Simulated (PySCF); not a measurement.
Gas-phase reaction: 4 SiHCl₂ ⇌ 2 SiHCl₃ + 2 SiCl + H₂

Method: PySCF energies (xtb for GFN2) plus ideal-gas RRHO corrections (1 bar). † marks an energy on the PBE0/def2-TZVP geometry and frequencies; other levels use their own. CCSD(T) freezes the core. 6-31G* has spherical d functions here. Open shells (unrestricted): SiHCl₂ (multiplicity 2), SiCl (multiplicity 2, electronic degeneracy 4); the rest are closed-shell singlets. GFN2 has no spin-polarisation term. Spin-orbit splitting is ignored; it lowers the true energy and changes the entropy of SiCl. B3LYP is the form with VWN-RPA correlation. SiHCl₂: computed as isolated molecules; such fragments, hydroxides, amides, oligomers or adducts are transient or little studied in the gas. CCSD(T) isn't extrapolated to the basis-set limit; its ΔH°(298 K) is -104.1 kJ in def2-SVP and -95.7 kJ in def2-TZVPP. The harmonic model lacks anharmonicity and excited electronic states, which grow with temperature; levels with a mode under 35 cm⁻¹ are left out.

| level | ΔE electronic, kJ | ΔH°(298 K), kJ | ΔS°(298 K), J/K | ΔG°(1600 K), kJ |
|---|---|---|---|---|
| B3LYP/6-31G* | -71 | -73 | 49 | -160 |
| CCSD(T)/def2-SVP† | -102 | -104 | 50 | -194 |
| CCSD(T)/def2-TZVPP† | -94 | -96 | 50 | -186 |
| GFN2-xTB | -25 | -33 | 54 | -129 |
| HF/6-31G* | -21 | -26 | 51 | -120 |
| M06-2X/def2-TZVP† | -60 | -62 | 50 | -152 |
| PBE/def2-SVP | -41 | -42 | 49 | -129 |
| PBE0/def2-QZVP† | -35 | -37 | 50 | -127 |
| PBE0/def2-TZVP | -36 | -38 | 50 | -128 |
| r2SCAN/def2-TZVP† | -12 | -14 | 50 | -104 |
| LDA/def2-TZVP† | -32 | -34 | 50 | -124 |
ΔH° is lowest at CCSD(T)/def2-SVP† and highest at r2SCAN/def2-TZVP†. No reference value is set beside these.
